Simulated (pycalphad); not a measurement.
An equivalent pycalphad script:

```python
from pycalphad import Database, equilibrium, calculate, variables as v
import numpy as np
db = Database('COST507.tdb')
comps = ['TI', 'NB', 'VA']
phases = ['BCC_A2', 'HCP_A3', 'LIQUID']
eq = equilibrium(db, comps, phases, {v.X('NB'): 0.231, v.T: np.arange(2850, 499, -50), v.P: 101325, v.N: 1}, output=['HM', 'SM'])
```

Computed with pycalphad from the COST 507 light-alloy database (1999), at 1 atm. The data set is of 1999 and partly superseded. Phase fractions are per mole of atoms. Diffusion is slow at the low end, where real alloys seldom reach equilibrium.

Results at three of the temperatures:

```
T = 2150.00 K, P = 101325 Pa, N = 1 mol of atoms
G = -148158 J/mol, H = 82228 J/mol, S = 107.16 J/(mol K)  (SER reference)
chemical potentials (J/mol): Ti -145511, Nb -156971
phase             fraction      x(Ti)      x(Nb)
LIQUID              1.0000     0.7690     0.2310
```

```
T = 1650.00 K, P = 101325 Pa, N = 1 mol of atoms
G = -100433 J/mol, H = 46308 J/mol, S = 88.93 J/(mol K)  (SER reference)
chemical potentials (J/mol): Ti -97312, Nb -110822
phase             fraction      x(Ti)      x(Nb)
BCC_A2              1.0000     0.7690     0.2310
```

```
T = 1600.00 K, P = 101325 Pa, N = 1 mol of atoms
G = -96011 J/mol, H = 44665 J/mol, S = 87.92 J/(mol K)  (SER reference)
chemical potentials (J/mol): Ti -92981, Nb -106099
phase             fraction      x(Ti)      x(Nb)
BCC_A2              1.0000     0.7690     0.2310
```

Changes of the phase set, refined by bisection:

| T (°C) | phases above | phases below |
|---|---|---|
| 1813.8 | liquid | bcc + liquid |
| 1753.6 | bcc + liquid | bcc |
| 662.4 | bcc | bcc + hcp |

BCC_A2 is bcc.
